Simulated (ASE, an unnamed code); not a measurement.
composition BeF2, cell Be24F48, prepared by a fast melt-quench [in the CHGNet run: no diffusion was seen (a glass or a viscous melt); mean temperature 579 K (target 550 K); density 1.85 g/cm³], 550 K. 6 frames were taken from MD with the machine-learned potential CHGNet 0.3.0 (ASE) and computed both with PBE (unnamed code) and with the machine-learned potential CHGNet 0.3.0.

```yaml
plane_wave_cutoff: 420 eV
k-points: Γ only
Fermi-Dirac width: 0.047 eV
spin: not polarised; no spin-orbit coupling
```

The cell was prepared with CHGNet: 80 FIRE steps from the random lattice; melt: 800 steps of 1.5 fs, 1870 K, NVT (Langevin); cool: 300 steps of 1.5 fs, 1870 to 1265 K, NVT (Langevin); cool: 2000 steps of 1.5 fs, 1265 to 550 K, Langevin with a Berendsen-type barostat every 10 steps; settle: 800 steps of 1.5 fs, 550 K, Langevin with a Berendsen-type barostat every 10 steps; hold: 300 steps, 550 K, NVT (Langevin) at the mean cell. The atoms began on random sites, so units and networks may differ from a laboratory melt's. The quench is many orders of magnitude faster than a laboratory one. Nuclei are classical, so zero-point motion is missing. On the run's last frame a denser k-mesh moved the forces by 0.001 eV/Å rms, the static pressure by -0.01 GPa and the free energy by 0 meV/atom, which is about how far such values are converged.

**Question.** Estimate the errors of the potential against DFT for these frames.

**Answer.** 
```
Quantity                                                 Value
--------------------------------------  ----------------------
rms force component in DFT                           0.82 eV/Å
rms force difference, CHGNet less DFT               0.118 eV/Å
relative force difference                                 14 %
slope of CHGNet against DFT forces                        0.92
rms difference of relative energies               1.5 meV/atom
spread of DFT energies over the frames            4.7 meV/atom
static pressure, CHGNet less DFT                     -0.28 GPa
force difference by element             Be 0.152, F 0.097 eV/Å
```
Forces are off by 14 % of their rms size. The potential was trained on another code's PBE and PBE+U relaxation paths of database crystals (MPtrj), so part of the difference is that of settings: a denser k-mesh moves the DFT forces of one frame by 0.001 eV/Å rms and its pressure by -0.01 GPa.
